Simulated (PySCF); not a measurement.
Gas-phase reaction: 5 (CH₃)₂Si ⇌ 5 SiH₄ + 2 C₃H₄ (propyne) + C₄H₂

Method: PySCF energies plus ideal-gas RRHO corrections (1 bar). † marks an energy on the PBE0/def2-TZVP geometry and frequencies. CCSD(T) freezes the core. All species are closed-shell singlets. (CH₃)₂Si: computed as isolated molecules; such fragments, hydroxides, amides, oligomers or adducts are transient or little studied in the gas. CCSD(T) isn't extrapolated to the basis-set limit.

BLYP/def2-TZVP† gives ΔH°(298 K) = 140 kJ.

### Question
What do ωB97M-V/def2-TZVP†, ωB97X-V/def2-TZVP†, CCSD(T)/def2-SVP† give?

### Answer
ωB97M-V/def2-TZVP†: 315 kJ; ωB97X-V/def2-TZVP†: 272 kJ; CCSD(T)/def2-SVP†: 188 kJ. For scale, ΔH°(298 K) is 140 kJ at this level, 315 kJ at ωB97M-V/def2-TZVP†, and runs from -261 to 420 kJ over the 20 levels computed.
